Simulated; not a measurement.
# Molecular dynamics of random fluorite-type (Zr, Ce, Hf, Sn)O2 solid solution (96 atoms)

Aim: follow random fluorite-type (Zr, Ce, Hf, Sn)O2 solid solution (96 atoms) for a short time with forces from DFT, then look at structure and electrons in the last frame.

Main program and level: unnamed code; Kohn-Sham DFT, PBE, PAW (set soft_2), plane waves.

## (1) The starting structure

The cell holds 96 atoms: 8 Ce, 64 O, 8 Hf, 8 Sn and 8 Zr. Its edges and angles: a = 10.310 Å, b = 10.310 Å, c = 10.310 Å, α = 90.0°, β = 90.0°, γ = 90.0°. It derives from ZrO2 and CeO2, HfO2 and SnO2. Fluorite-type lattice (a = 5.155 Å, the mean of the end members), 2 x 2 x 2 cells, metal sites filled at random with 8 Zr, 8 Ce, 8 Hf, 8 Sn; not relaxed, displaced by a Gaussian of 0.02 Å.

What the set-up can't give: The host structure and its lattice constant were typed by rule, without a check against the phase diagram. The main run has no spin polarisation, so moments on Ce can't form in it, and no Hubbard term. Only the Γ point is sampled, in a cell whose shortest periodic width is 10 Å. No spin–orbit coupling is included, so levels derived from the heavy atoms are approximate.

## (2) Single point at the start

A single point comes first, to see the forces before anything moves.

input.yaml reads:

```yaml
crystal:
  lattice:
    - [10.31, 0.0, 0.0]
    - [0.0, 10.31, 0.0]
    - [0.0, 0.0, 10.31]
  atoms:
    - { symbol: Ce, position: [0.99745, 0.99911, 0.00072] }
    - { symbol: O, position: [0.12253, 0.12514, 0.12626] }
    - { symbol: O, position: [0.37653, 0.37549, 0.37567] }
    - { symbol: Hf, position: [0.00047, 0.2494, 0.24768] }
    [... 86 atom lines left out ...]
    - { symbol: Zr, position: [0.75029, 0.50111, 0.74443] }
    - { symbol: O, position: [0.87514, 0.62564, 0.87469] }
    - { symbol: O, position: [0.62386, 0.87291, 0.62506] }
    - { symbol: Ce, position: [0.74972, 0.75298, 0.49721] }
    - { symbol: O, position: [0.87471, 0.87623, 0.62472] }
    - { symbol: O, position: [0.62661, 0.62508, 0.87648] }
kpoints:
  mp_grid: { grid: [1, 1, 1] }
hamiltonian:
  xc: pbe
scf:
  occupations: { method: fixed }
output:
  forces: true
  stress: true
```

Launch:

```bash
$ dft run input.yaml --threads 4 --pin off --max-ram 8192MiB --backend cpu --events-out ev --progress --plain --runs-dir out
```

Wall time 23 s (4 threads of Arm Neoverse V1, shared host); peak memory 1.9 GiB.

The run gave:

```yaml
free_energy: -296462.5390 eV
free_energy_per_atom: -3088.1514 eV/atom
scf_cycles: 12
pressure: 8.723 GPa
r_m_s_force_component: 0.8245 eV/Å
longest_force: 2.682 eV/Å
fermi_energy: 12.82 eV
```

The r.m.s. force component of 0.82 eV/Å and the pressure of 8.7 GPa set the starting point.

Length of the force by element:

| element | coordination | atoms | mean length of the force (eV/Å) | spread | least | most |
| --- | --- | --- | --- | --- | --- | --- |
| Ce | all | 8 | 0.9 | 0.496 | 0.437 | 2.10 |
| Hf | all | 8 | 0.423 | 0.161 | 0.124 | 0.698 |
| O | all | 64 | 1.50 | 0.770 | 0.127 | 2.68 |
| Sn | all | 8 | 0.521 | 0.147 | 0.314 | 0.716 |
| Zr | all | 8 | 0.306 | 0.129 | 0.115 | 0.518 |

## (3) Dynamics started at 300 K

Without a thermostat the total energy must stay constant, which tests forces and time step. The time step is 1.0 fs.

input.yaml, as its differences from that of step 2:

```diff
@@ -16 +16,8 @@
   stress: true
+md:
+  timestep: 1.0
+  n_steps: 118
+  ensemble: nve
+  temperature: 300
+  initial_velocities: maxwell_boltzmann
+  seed: 3145
```

Wall time 27 min (4 threads); peak memory 2.1 GiB; 1.8 h of CPU time.

The program notes that the SCF threshold is loose for the stress and it switched symmetry off.

Rows from the run:

| time (fs) | T (K) | potential (meV/atom) | conserved (meV/atom) |
| --- | --- | --- | --- |
| 0.0 | 300 | 0.0 | 0.00 |
| 8.0 | 450 | -19.3 | -0.07 |
| 16.0 | 476 | -22.6 | -0.09 |
| 24.0 | 276 | 3.1 | -0.01 |
| 31.0 | 294 | 0.8 | -0.02 |
| 39.0 | 487 | -24.1 | -0.09 |
| 47.0 | 464 | -21.0 | -0.07 |
| 55.0 | 354 | -7.0 | -0.01 |
| 63.0 | 474 | -22.3 | -0.06 |
| 71.0 | 545 | -31.4 | -0.08 |
| 79.0 | 462 | -20.8 | -0.04 |
| 87.0 | 478 | -22.9 | -0.04 |
| 94.0 | 579 | -35.8 | -0.10 |
| 102.0 | 500 | -25.6 | -0.05 |
| 110.0 | 470 | -21.8 | -0.04 |
| 118.0 | 594 | -37.7 | -0.09 |

Mean square displacement from the first frame to the last: Ce 0.011 Å², O 0.14 Å², Hf 0.014 Å², Sn 0.022 Å², Zr 0.0099 Å².

Mean square displacement against time lag:

| time lag (fs) | Ce (Å²) | Hf (Å²) | O (Å²) | Sn (Å²) | Zr (Å²) |
| --- | --- | --- | --- | --- | --- |
| 1.0 | 5.4e-6 | 4.7e-6 | 8.0e-5 | 7.9e-6 | 7.0e-6 |
| 3.0 | 4.8e-5 | 4.2e-5 | 7.2e-4 | 7.1e-5 | 6.2e-5 |
| 5.0 | 1.3e-4 | 1.2e-4 | 0.00198 | 2.0e-4 | 1.7e-4 |
| 10.0 | 5.1e-4 | 4.5e-4 | 0.00757 | 7.7e-4 | 6.7e-4 |
| 13.0 | 8.4e-4 | 7.5e-4 | 0.0122 | 0.00128 | 0.00111 |
| 15.0 | 0.00110 | 9.9e-4 | 0.0157 | 0.00169 | 0.00146 |
| 17.0 | 0.00138 | 0.00126 | 0.0194 | 0.00214 | 0.00185 |
| 20.0 | 0.00186 | 0.00171 | 0.0250 | 0.00291 | 0.00249 |
| 25.0 | 0.00276 | 0.00257 | 0.0339 | 0.00437 | 0.00372 |
| 27.0 | 0.00316 | 0.00295 | 0.0372 | 0.00501 | 0.00425 |
| 30.0 | 0.00377 | 0.00355 | 0.0417 | 0.00602 | 0.00507 |
| 32.0 | 0.00420 | 0.00396 | 0.0445 | 0.00671 | 0.00562 |
| 34.0 | 0.00464 | 0.00439 | 0.0470 | 0.00741 | 0.00618 |
| 39.0 | 0.00575 | 0.00548 | 0.0529 | 0.00917 | 0.00756 |
| 42.0 | 0.00640 | 0.00616 | 0.0563 | 0.0102 | 0.00834 |
| 44.0 | 0.00684 | 0.00661 | 0.0586 | 0.0109 | 0.00883 |
| 46.0 | 0.00726 | 0.00705 | 0.0611 | 0.0115 | 0.00930 |
| 49.0 | 0.00786 | 0.00772 | 0.0651 | 0.0124 | 0.00993 |
| 54.0 | 0.00878 | 0.00881 | 0.0729 | 0.0137 | 0.0108 |
| 56.0 | 0.00912 | 0.00924 | 0.0764 | 0.0142 | 0.0111 |
| 59.0 | 0.00958 | 0.00986 | 0.0821 | 0.0148 | 0.0114 |

Over the second half of 118 fs the temperature averages 505 K with swings of 49 K r.m.s. The conserved energy stays within 0.10 meV/atom. From first frame to last O has the largest mean square displacement, 0.14 Å² at the end; the farthest move is 0.77 Å. The mean temperature of 505 K lies well off the 300 K of the input: without a thermostat, the energy that the start releases heats the cell. The run spans 0.12 ps, too short for its means to be equilibrium values.

## (4) Structure statistics late in the run

The g(r) is a mean over the second half; what follows it is taken at the last frame.

Bonds before and after, by the cutoffs listed below:

| pair | bonds before | bonds after | mean before (Å) | mean after (Å) | spread before (Å) | spread after (Å) |
| --- | --- | --- | --- | --- | --- | --- |
| O-Ce | 64 | 64 | 2.232 | 2.301 | 0.030 | 0.126 |
| O-Hf | 64 | 64 | 2.233 | 2.219 | 0.021 | 0.213 |
| O-Zr | 64 | 64 | 2.237 | 2.227 | 0.025 | 0.195 |

Density 7.96 g/cm³, 11.42 Å³ an atom.

Mean of 13 frames. g(r), total and by pair (bins of 0.2 Å):

| r (Å) | total | O-O | O-Ce | O-Hf | O-Sn | O-Zr | Ce-Ce |
| --- | --- | --- | --- | --- | --- | --- | --- |
| 1.80 | 0.02 | 0.00 | 0.00 | 0.02 | 0.11 | 0.09 | 0.00 |
| 2.00 | 1.40 | 0.00 | 0.39 | 3.90 | 4.65 | 3.63 | 0.00 |
| 2.20 | 2.04 | 0.03 | 5.04 | 4.94 | 3.40 | 4.90 | 0.00 |
| 2.40 | 1.50 | 1.02 | 4.08 | 1.75 | 1.56 | 2.05 | 0.00 |
| 2.60 | 1.97 | 3.71 | 0.78 | 0.62 | 1.05 | 0.43 | 0.00 |
| 2.80 | 0.60 | 1.21 | 0.00 | 0.09 | 0.32 | 0.13 | 0.00 |
| 3.00 | 0.24 | 0.52 | 0.00 | 0.00 | 0.03 | 0.00 | 0.00 |
| 3.20 | 0.39 | 0.88 | 0.00 | 0.00 | 0.03 | 0.00 | 0.00 |
| 3.40 | 0.58 | 1.10 | 0.00 | 0.00 | 0.00 | 0.00 | 0.00 |
| 3.60 | 1.50 | 1.31 | 0.06 | 0.05 | 0.00 | 0.02 | 4.78 |
| 3.80 | 1.04 | 1.18 | 0.32 | 0.34 | 0.34 | 0.36 | 5.12 |
| 4.00 | 1.10 | 0.85 | 1.69 | 1.65 | 1.48 | 1.65 | 0.00 |
| 4.20 | 1.73 | 0.88 | 2.50 | 3.08 | 3.34 | 3.14 | 0.00 |
| 4.40 | 1.77 | 1.21 | 3.07 | 2.65 | 2.67 | 2.71 | 0.00 |
| 4.60 | 0.87 | 0.84 | 1.17 | 1.08 | 1.05 | 1.11 | 0.00 |
| 4.80 | 0.16 | 0.27 | 0.13 | 0.10 | 0.11 | 0.02 | 0.00 |
| 5.00 | 0.35 | 0.56 | 0.00 | 0.01 | 0.01 | 0.01 | 1.11 |
| 5.20 | 0.85 | 1.14 | 0.22 | 0.29 | 0.38 | 0.31 | 1.82 |
| 5.40 | 1.09 | 1.09 | 1.37 | 1.29 | 1.15 | 1.38 | 0.15 |
| 5.60 | 1.33 | 1.04 | 1.90 | 1.99 | 1.95 | 1.92 | 0.00 |
| 5.80 | 1.05 | 1.15 | 1.25 | 1.19 | 1.20 | 1.15 | 0.00 |
| 6.00 | 0.85 | 1.48 | 0.38 | 0.39 | 0.46 | 0.41 | 0.00 |
| 6.20 | 1.29 | 1.81 | 0.12 | 0.22 | 0.13 | 0.10 | 3.50 |
| 6.40 | 1.45 | 1.40 | 0.81 | 0.77 | 0.86 | 0.89 | 2.70 |
| 6.60 | 1.02 | 0.64 | 1.89 | 1.55 | 1.48 | 1.38 | 0.00 |
| 6.80 | 0.81 | 0.24 | 1.54 | 1.45 | 1.58 | 1.76 | 0.00 |
| 7.00 | 0.46 | 0.27 | 0.59 | 0.80 | 0.80 | 0.72 | 0.08 |
| 7.20 | 0.74 | 0.84 | 0.38 | 0.41 | 0.48 | 0.40 | 2.10 |

Bonds by pair of elements; cutoffs follow the first minimum of g(r), held within bounds set by covalent radii, and pairs that aren't listed don't count as bonded:

| pair A-B | cutoff (Å) | bonds | mean length (Å) | spread (Å) | shortest (Å) | B about A | A about B |
| --- | --- | --- | --- | --- | --- | --- | --- |
| O-Ce | 3.16 | 64 | 2.30 | 0.126 | 2.05 | 1 | 8 |
| O-Hf | 3.08 | 64 | 2.22 | 0.213 | 1.89 | 1 | 8 |
| O-Sn | 2.73 | 59 | 2.22 | 0.225 | 1.90 | 0.922 | 7.38 |
| O-Zr | 3.12 | 64 | 2.23 | 0.195 | 1.87 | 1 | 8 |

The cutoff for O-Sn falls short of the minimum of g(r), so counts run low and odd coordinations can be artefacts.

How many atoms have how many bonded neighbours:

| element | mean | 3 | 4 | 7 | 8 |
| --- | --- | --- | --- | --- | --- |
| Ce | 8 | 0 | 0 | 0 | 8 |
| Hf | 8 | 0 | 0 | 0 | 8 |
| O | 3.92 | 5 | 59 | 0 | 0 |
| Sn | 7.38 | 0 | 0 | 5 | 3 |
| Zr | 8 | 0 | 0 | 0 | 8 |

Bond angles, per cent of each kind in bins of 5°:

| angle (°) | O-Hf-O | O-Ce-O | O-Zr-O | O-Sn-O | Ce-O-Hf |
| --- | --- | --- | --- | --- | --- |
| 60–65 | 4.5 | 1.8 | 1.8 | 1.6 | 0.0 |
| 65–70 | 12.9 | 16.5 | 15.6 | 13.8 | 0.0 |
| 70–75 | 17.9 | 18.8 | 17.9 | 18.0 | 0.0 |
| 75–80 | 6.7 | 4.0 | 7.1 | 8.5 | 0.0 |
| 80–85 | 0.9 | 1.8 | 1.3 | 1.6 | 0.0 |
| 85–90 | 2.2 | 1.3 | 1.8 | 0.5 | 0.0 |
| 90–95 | 2.2 | 4.0 | 2.7 | 1.6 | 0.0 |
| 95–100 | 3.6 | 3.1 | 2.7 | 3.2 | 16.7 |
| 100–105 | 5.4 | 6.2 | 7.1 | 5.8 | 23.3 |
| 105–110 | 8.0 | 5.8 | 7.1 | 10.6 | 15.0 |
| 110–115 | 6.2 | 8.9 | 3.6 | 9.0 | 20.0 |
| 115–120 | 8.0 | 5.4 | 6.7 | 7.4 | 13.3 |
| 120–125 | 4.0 | 4.5 | 6.2 | 2.1 | 10.0 |
| 125–130 | 3.1 | 3.6 | 3.6 | 0.5 | 1.7 |
| 130–135 | 0.0 | 0.0 | 0.4 | 1.6 | 0.0 |
| 135–140 | 0.0 | 0.0 | 0.0 | 0.0 | 0.0 |
| 140–145 | 0.0 | 0.0 | 0.0 | 0.0 | 0.0 |
| 145–150 | 0.0 | 0.0 | 0.0 | 0.0 | 0.0 |
| 150–155 | 0.0 | 0.0 | 0.0 | 1.1 | 0.0 |
| 155–160 | 2.7 | 1.8 | 3.6 | 0.5 | 0.0 |
| 160–165 | 4.0 | 4.0 | 3.1 | 2.6 | 0.0 |
| 165–170 | 3.6 | 4.9 | 4.0 | 3.7 | 0.0 |
| 170–175 | 2.7 | 2.7 | 2.2 | 4.2 | 0.0 |
| 175–180 | 1.3 | 0.9 | 1.3 | 2.1 | 0.0 |

Bond angles (no mean is given where the spread exceeds 20°):

| angle | count | mean (°) | spread (°) |
| --- | --- | --- | --- |
| O-Hf-O | 224 | - | - |
| O-Ce-O | 224 | - | - |
| O-Zr-O | 224 | - | - |
| O-Sn-O | 189 | - | - |
| Ce-O-Hf | 60 | 109 | 8.4 |

Bond length by coordination (bonds to H left out):

| element | coordination | atoms | mean bond length (Å) |
| --- | --- | --- | --- |
| O | 3 | 5 | 2.09 |
| O | 4 | 59 | 2.25 |
| Sn | 7 | 5 | 2.20 |
| Sn | 8 | 3 | 2.25 |

First main peaks of g(r), for some of the pairs, lie near 2.61 Å (O-O), 2.26 Å (O-Ce), 2.08 Å (O-Hf), 2.05 Å (O-Sn), 2.17 Å (O-Zr) and 3.70 Å (Ce-Ce).

## (5) Single point at the last frame

The last frame is solved again with fuller output, to read the electronic structure of a thermally displaced geometry.

input.yaml reads:

```yaml
crystal:
  lattice:
    - [10.31, 0.0, 0.0]
    - [0.0, 10.31, 0.0]
    - [0.0, 0.0, 10.31]
  atoms:
    - { symbol: Ce, position: [0.99704, 0.99962, 0.00149] }
    - { symbol: O, position: [0.13659, 0.10571, 0.09492] }
    - { symbol: O, position: [0.36634, 0.35635, 0.3515] }
    - { symbol: Hf, position: [0.99789, 0.26391, 0.26177] }
    [... 86 atom lines left out ...]
    - { symbol: Zr, position: [0.73581, 0.49966, 0.74623] }
    - { symbol: O, position: [0.86651, 0.60914, 0.89729] }
    - { symbol: O, position: [0.61324, 0.86393, 0.64425] }
    - { symbol: Ce, position: [0.74736, 0.75063, 0.50233] }
    - { symbol: O, position: [0.89628, 0.87787, 0.61013] }
    - { symbol: O, position: [0.62247, 0.61848, 0.85025] }
kpoints:
  mp_grid: { grid: [1, 1, 1] }
hamiltonian:
  xc: pbe
scf:
  occupations: { method: fixed }
output:
  forces: true
  stress: true
  populations: true
  dos:
    method: { smearing: { sigma: 0.08 } }
    de: 0.1
    projected: { site_lists: { Ce: [Ce], Hf: [Hf], O: [O], Sn: [Sn], Zr: [Zr] } }
  eigenvalues: true
  write_density: true
  write_potential: true
  volumetric_format: npy
  elf: true
```

It took 41 s on 4 threads; peak memory 2 GiB.

Read from the output:

- free energy: -296466.1554 eV
- free energy per atom: -3088.1891 eV/atom
- SCF cycles: 13
- pressure: 16.29 GPa
- r.m.s. force component: 0.8079 eV/Å
- longest force: 3.014 eV/Å
- Fermi energy: 12.78 eV
- gap (highest filled to lowest empty level): 1.813 eV
- spilling of the projection: 0.003343

Length of the force by element:

| element | coordination | atoms | mean length of the force (eV/Å) | spread | least | most |
| --- | --- | --- | --- | --- | --- | --- |
| Ce | all | 8 | 0.994 | 0.484 | 0.588 | 1.95 |
| Hf | all | 8 | 1.63 | 0.495 | 0.954 | 2.55 |
| O | all | 64 | 1.18 | 0.597 | 0.179 | 2.57 |
| Sn | all | 8 | 1.51 | 0.595 | 0.713 | 2.79 |
| Zr | all | 8 | 1.49 | 0.762 | 0.672 | 3.01 |

Löwdin charges by element (they lack the spilled electrons, 0.031 e an atom on average):

| element | coordination | atoms | mean charge (e) | spread | least | most |
| --- | --- | --- | --- | --- | --- | --- |
| Ce | all | 8 | 0.792 | 0.0277 | 0.732 | 0.832 |
| Hf | all | 8 | 1.42 | 0.0346 | 1.37 | 1.49 |
| O | all | 64 | -0.622 | 0.0839 | -0.760 | -0.370 |
| Sn | all | 8 | 1.68 | 0.0181 | 1.66 | 1.71 |
| Zr | all | 8 | 1.46 | 0.0443 | 1.40 | 1.51 |

States in the cell by windows of 1 eV, zero at the Fermi level; the larger projections on atomic orbitals stand beside the total:

| from (eV) | to (eV) | total | O p | Ce f | Hf f |
| --- | --- | --- | --- | --- | --- |
| -10 | -9 | 25.8 | 0.1 | 0.0 | 25.6 |
| -9 | -8 | 0.0 | 0.0 | 0.0 | 0.0 |
| -8 | -7 | 6.0 | 3.3 | 0.0 | 0.0 |
| -7 | -6 | 9.9 | 5.6 | 0.0 | 0.0 |
| -6 | -5 | 18.7 | 12.7 | 0.1 | 0.0 |
| -5 | -4 | 55.9 | 40.0 | 0.3 | 0.1 |
| -4 | -3 | 74.8 | 57.0 | 0.8 | 0.1 |
| -3 | -2 | 77.3 | 64.0 | 1.6 | 0.1 |
| -2 | -1 | 79.5 | 68.5 | 2.3 | 0.1 |
| -1 | 0 | 60.8 | 54.3 | 2.4 | 0.1 |
| 0 | 1 | 1.1 | 1.0 | 0.1 | 0.0 |
| 1 | 2 | 23.7 | 0.7 | 22.4 | 0.0 |
| 2 | 3 | 88.3 | 5.8 | 78.4 | 0.0 |
| 3 | 4 | 11.9 | 2.9 | 2.2 | 0.0 |
| 4 | 5 | 29.6 | 4.6 | 0.3 | 0.0 |

The curve was stored every 0.10 eV, coarse against its broadening of 0.08 eV, so these counts are rough.

With fixed occupations the program's Fermi level is the highest filled level; weight inside the gap is the broadening of levels at its edges.

Between -26 and -10 eV lie 369 more states.

The stored curve holds about 779 of the 896 electrons; the rest, give or take the few that broadening carries across the Fermi level, lie in deeper levels below its range.

Not all projections were asked for or kept, so they needn't add up to the total.

The levels nearest the highest filled one (over half full), pooled over k-points and spins:

| level less the highest filled one (eV) | occupation |
| --- | --- |
| -0.415 | 2 |
| -0.378 | 2 |
| -0.346 | 2 |
| -0.324 | 2 |
| -0.243 | 2 |
| 0 | 2 |
| 1.81 | 0 |
| 1.82 | 0 |
| 1.84 | 0 |
| 1.86 | 0 |
| 1.88 | 0 |
| 1.91 | 0 |

Mean Löwdin charges: Ce +0.79, Hf +1.42, O -0.62, Sn +1.68, Zr +1.46 e (they miss 0.33 % of the electrons, so they add up to more than the cell's charge). The largest share in the top eV of filled states is O p (91 % of the projected weight), and in the lowest eV of empty states Ce f (92 % of the projected weight).

## (6) Outcome

```yaml
mean_temperature_second_half: 505.1 K
temperature_swing_second_half: 49.24 K
mean_pressure_second_half: 15.59 GPa
slope_of_the_conserved_energy_against_time_by_least_squares: -0.1465 meV/atom/ps
free_energy_per_atom: -3088.1891 eV/atom
density: 7.958 g/cm³
pressure: 16.29 GPa
r_m_s_force_component: 0.8079 eV/Å
spacing_of_highest_filled_and_lowest_empty_level: 1.813 eV
wall_time_of_the_3_dft_runs: 28 min
```

Over the second half of 118 fs the temperature averages 505 K with swings of 49 K r.m.s. The conserved energy stays within 0.10 meV/atom. The mean temperature of 505 K lies well off the 300 K of the input: without a thermostat, the energy that the start releases heats the cell. The run spans 0.12 ps, too short for its means to be equilibrium values. Filled and empty levels are parted by 1.81 eV at Γ alone; the mesh holds the band edges only if they fold onto it, so the gap at this level can be narrower or closed.

What to keep in mind: The stress is far from hydrostatic: its diagonal is 13.6, 16.1, 19.1 GPa, compression counted positive. The pressure of 16 GPa is that of one thermal frame at a volume set beforehand, without the kinetic term.

[Logs are printed without paths, hosts, clocks, repeated set-up lines and the standing remarks that a program may print on its own settings, such as how far it seeks lower states.]

[Hosts, paths, dates, database ids (printed as entryN), source tags and the programs' standing remarks are cut or masked in the printed files.]
